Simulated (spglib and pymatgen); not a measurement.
ErAs: a form to analyse

ErAs is modelled in the cubic space group Fm-3m (No. 225), the rock salt structure, Pearson symbol cF8. Conventional cell: a = 5.749 Å, b = 5.749 Å, c = 5.749 Å, α = 90.00°, β = 90.00°, γ = 90.00°. Er on 4b sees 6 As at 2.874 Å (octahedral). As on 4a is coordinated by 6 Er at 2.874 Å (octahedral). (Neighbours: up to the widest gap in distance over summed covalent radii, below 1.35, at either atom; cation-cation contacts left out.)

Question: Compute the powder pattern for Cu Kα radiation (λ = 1.54184 Å).

Answer: Simulated powder pattern, Cu Kα, λ = 1.54184 Å (kinematic, ideal powder, no thermal factors, no anomalous dispersion; the 30 strongest lines at most, above 1 %, up to 2θ = 90°):

```csv
2θ (°),d (Å),I/Imax (%),hkl
26.86,3.319,25,(111)
31.12,2.874,100,(200)
44.58,2.032,75,(220)
52.82,1.733,13,(311)
55.36,1.659,26,(222)
64.88,1.437,12,(400)
71.54,1.319,5.3,(331)
73.70,1.285,34,(420)
82.14,1.173,26,(422)
88.35,1.106,4.3,(511)+(333)
```

Coordinates from mp-1688 of the Materials Project (computed, not measured). Analysis: spglib and pymatgen, 0.01 Å.
